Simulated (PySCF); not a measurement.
Gas-phase reaction: WO₂F₂ + 4 F → WF₆ + 2 O

Method: PySCF energies (xtb for GFN2) plus ideal-gas RRHO corrections (1 bar). † marks an energy on the PBE0/def2-TZVP geometry and frequencies; other levels use their own. MP2 freezes the core. Open shells (unrestricted): F (multiplicity 2, electronic degeneracy 6), O (multiplicity 3, electronic degeneracy 9); the rest are closed-shell singlets. GFN2 has no spin-polarisation term. Spin-orbit splitting is ignored; it lowers the true energy and changes the entropy of F, O. W: scalar-relativistic def2 core potential, no spin-orbit coupling. WO₂F₂: computed as isolated molecules; such fragments, hydroxides, amides, oligomers or adducts are transient or little studied in the gas. MP2 isn't extrapolated to the basis-set limit; its ΔH°(298 K) is -518.7 kJ in def2-SVP and -530.9 kJ in def2-TZVPP. The harmonic model lacks anharmonicity and excited electronic states, which grow with temperature; levels with a mode under 35 cm⁻¹ are left out. Warning, point group unlike the PBE0 one: WO₂F₂ (GFN2-xTB).

```tsv
level	ΔE electronic, kJ	ΔH°(298 K), kJ	ΔS°(298 K), J/K	ΔG°(800 K), kJ
GFN2-xTB	-489	-488	-279	-267
MP2/def2-SVP†	-523	-519	-287	-290
MP2/def2-TZVPP†	-535	-531	-287	-302
PBE/def2-TZVP†	-605	-601	-287	-372
PBE0/def2-QZVP†	-584	-580	-287	-351
ωB97X-V/def2-TZVP†	-602	-599	-287	-370
```
ΔH° is lowest at PBE/def2-TZVP† and highest at GFN2-xTB. No reference value is set beside these.
